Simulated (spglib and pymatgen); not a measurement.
Space group Imma (No. 74); a = 4.860 Å, b = 4.936 Å, c = 6.937 Å, α = 90.00°, β = 90.00°, γ = 90.00°

| atom | site | symmetry | x | y | z |
|---|---|---|---|---|---|
| Zr | 4e | mm2 | 0.0000 | 0.2500 | 0.1271 |
| Co | 4b | 2/m.. | 0.0000 | 0.0000 | 0.5000 |
| Ni | 4d | .2/m. | 0.2500 | 0.2500 | 0.7500 |

List the spots of the zero-order Laue zone for the beam along [001].

one of each Friedel pair, out to 0.92 1/Å (kinematic intensities, thin crystal, no double diffraction; above 0.5 % of the strongest):

```tsv
hkl	g (1/Å)	d (Å)	I (%)
020	0.405	2.468	70
200	0.412	2.430	70
220	0.577	1.732	6.5
2 -2 0	0.577	1.732	6.5
040	0.810	1.234	100
400	0.823	1.215	96
240	0.909	1.100	12
2 -4 0	0.909	1.100	12
420	0.917	1.090	12
4 -2 0	0.917	1.090	12
```

The structure is the DFT-relaxed one (GGA, GGA+U or r2SCAN) of Materials Project entry mp-1215275. (spglib and pymatgen; tolerance 0.01 Å.)
